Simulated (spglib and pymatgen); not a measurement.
Space group Immm (No. 71); a = 4.3042 Å, b = 5.0673 Å, c = 9.2856 Å, α = β = γ = 90.00°

```
atom  site  symmetry       x       y       z
----  ----  --------  ------  ------  ------
Nd      4j       mm2  0.0000  0.5000  0.1899
Ga      2a       mmm  0.0000  0.0000  0.0000
Co      4h       m2m  0.0000  0.2350  0.5000
```

Question: Decompose the zone-centre vibrations into irreducible representations and say which are IR or Raman active.

Answer: Point group mmm, 5 atoms in the primitive cell, 15 modes. Γ = 2Ag + B1g + B2g + 2B3g + 3B1u + 3B2u + 3B3u. Acoustic: B1u + B2u + B3u. IR active: 2B1u + 2B2u + 2B3u. Raman active: 2Ag + B1g + B2g + 2B3g. Silent: none. (Labels as in phonopy's character tables, standard setting.)

Coordinates from mp-1206412 of the Materials Project (computed, not measured). Worked out with spglib and pymatgen to 0.01 Å.
